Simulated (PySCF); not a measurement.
Gas-phase reaction: SiHCl2 + SiCl + 2 H = H3SiSiCl3

Computed with PySCF and rigid-rotor harmonic-oscillator thermochemistry at 1 bar. † marks an energy on the PBE0/def2-TZVP geometry and frequencies; other levels use their own. MP2 freezes the core. 6-31G* has spherical d functions here. Open shells (unrestricted): SiHCl2 (multiplicity 2), SiCl (multiplicity 2), H (multiplicity 2); the rest are closed-shell singlets. Spin-orbit splitting is ignored; it lowers the true energy and changes the entropy of SiCl. B3LYP is the form with VWN-RPA correlation. SiHCl2, H3SiSiCl3: computed as isolated molecules; such fragments, hydroxides, amides, oligomers or adducts are transient or little studied in the gas. MP2 isn't extrapolated to the basis-set limit.

| level | ΔH°(298 K), kJ |
|---|---|
| B3LYP/def2-TZVP† | -844 |
| BLYP/def2-TZVP† | ___ |
| HF/6-31G* | -679 |
| M06-2X/def2-TZVP† | -861 |
| MP2/def2-TZVPP† | ___ |
| PBE/def2-TZVP† | -837 |
| r2SCAN/def2-TZVP† | ___ |
| ωB97M-V/def2-TZVP† | ___ |

Task: Some entries are withheld; supply them.

Result: 
- BLYP/def2-TZVP†, ΔH°(298 K), kJ: -813
- MP2/def2-TZVPP†, ΔH°(298 K), kJ: -872
- r2SCAN/def2-TZVP†, ΔH°(298 K), kJ: -868
- ωB97M-V/def2-TZVP†, ΔH°(298 K), kJ: -883
